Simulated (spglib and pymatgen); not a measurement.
**K2GdF5 structure problem**

K2GdF5: orthorhombic, a = 10.7200 Å, b = 7.3619 Å, c = 6.5729 Å, α = 90.00°, β = 90.00°, γ = 90.00°.

**Question.** Give the spacings of the planes (311) and (1 0 -1) and the angle between them.

**Answer.** d(311) = 2.888 Å, d(1 0 -1) = 5.603 Å, angle between normals 87.3°; both lie in the zone [-1 4 -1].

**Question.** Compute d for (320) and (111) and their interplanar angle.

**Answer.** d(320) = 2.564 Å, d(111) = 4.459 Å, angle between normals 43.9°; both lie in the zone [2 -3 1].

**Question.** Give the spacings of the planes (110) and (2 -1 2) and the angle between them.

**Answer.** d(110) = 6.069 Å, d(2 -1 2) = 2.619 Å, angle between normals 91.0°; both lie in the zone [2 -2 -3].

Structure: Materials Project mp-642655, relaxed with DFT. Worked out with spglib and pymatgen to 0.01 Å.
